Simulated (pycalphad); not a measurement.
Computed with pycalphad from the COST 507 light-alloy database (1999), at 1 atm. No gas phase is included, though pure Al would boil below 2777 °C. These are 1990s assessments: newer ones move some temperatures and phases. Kinetics are ignored, which matters at the lower temperatures.

Question: How does the equilibrium phase assembly of Ta-63.6Al (at.%) change on cooling from 2777 °C to 277 °C?

Answer: 
```csv
T (°C),phases above,phases below
1556.2,liquid,AL3M_D022 + liquid
1553.5,AL3M_D022 + liquid,AL3M_D022 + AL3TA2_H
1224.9,AL3M_D022 + AL3TA2_H,AL3M_D022 + AL3TA2_L
```
Changes were sought between steps of 100 K, so a narrower field can be missed.

Database names, with the compositions (at.%) that they take in these runs: AL3TA2_H: Al 60 Ta 40; AL3M_D022: Al 75 Ta 25; AL3TA2_L: Al 60 Ta 40.
